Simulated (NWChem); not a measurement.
System: CH$_{5}$BOS; SMILES B(SC)O

```xyz
9

B     -0.6622     1.0228     0.0000
H     -1.7450     1.5654     0.0000
O      0.5044     1.7132     0.0000
H      0.3721     2.6661     0.0000
S     -0.6558    -0.7701     0.0000
C      1.1191    -1.1611     0.0000
H      1.6081    -0.7541    -0.8946
H      1.2112    -2.2547     0.0000
H      1.6081    -0.7541     0.8946
```
Atoms are numbered in this order, from 1.

Program: NWChem. Pople sets run with spherical d functions. All runs use the structure optimised with PBE0/def2-SVP. Vertical excitations in the gas phase; the lowest state need not have the same character in each row.

```tsv
level	lowest excitation, singlet (eV)	oscillator strength of that lowest state	lowest state with f > 0.02, singlet (eV)	lowest triplet (eV)	orbital gap (eV)
PBE/6-31+G*, full TDDFT	5.14	0.001	5.90	4.68	5.10
B3LYP/6-31+G*, full TDDFT	5.55	0.001	6.18	5.00	6.42
Hartree-Fock/6-31+G*, TDHF	6.77	0.004	7.38	5.98	11.26
LDA (Slater exchange, VWN5)/6-31+G*, full TDDFT	5.20	0.001	5.86	4.70	5.02
```
